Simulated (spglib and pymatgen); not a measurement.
Ca₃Pd: orthorhombic, a = 7.7962 Å, b = 9.7180 Å, c = 6.6539 Å, α = 90.00°, β = 90.00°, γ = 90.00°.

Compute d for (3 2 -1) and (012) and their interplanar angle.

d(3 2 -1) = 2.167 Å, d(012) = 3.148 Å, angle between normals 99.4°; both lie in the zone [5 -6 3].

Compute d for (312) and (3 0 -1) and their interplanar angle.

d(312) = 2.004 Å, d(3 0 -1) = 2.421 Å, angle between normals 60.1°; both lie in the zone [-1 9 -3].

Compute d for (032) and (1 -1 2) and their interplanar angle.

d(032) = 2.321 Å, d(1 -1 2) = 2.919 Å, angle between normals 66.6°; both lie in the zone [8 2 -3].

Coordinates from mp-1106061 of the Materials Project (computed, not measured). Analysis: spglib and pymatgen, 0.01 Å.
